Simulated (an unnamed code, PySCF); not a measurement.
Gas-phase reaction in SMILES: C[SiH2]C[SiH2-] → [CH2-][SiH](C)[SiH3]
Structures are relaxed separately at B3LYP-D3(BJ)/def2-TZVP in the unnamed code, one conformer each, not searched for the lowest. Frequencies are from the unnamed code or PySCF.

Quantity: isomerisation energy (enthalpy at 298 K, with B3LYP-D3(BJ) rigid-rotor harmonic-oscillator terms), in kJ/mol. Correlated levels leave the core frozen unless marked. No spin-orbit coupling. No relativistic terms. Anions need diffuse functions: aug- sets have them; def2-D sets add few; the other sets have none. Basis-set limits of correlation are two-point, X^-3; Hartree-Fock from the larger set.

| level | program | isomerisation energy (kJ/mol) |
|---|---|---|
| HF/STO-3G | unnamed code | 135.5 |

### Question
Predict the CCSD(T)/CBS(aug-cc-pV(T+d)Z,aug-cc-pV(Q+d)Z) result (unnamed code).

### Answer
46.3 kJ/mol, so HF/STO-3G differs from it by 89.2 kJ/mol.
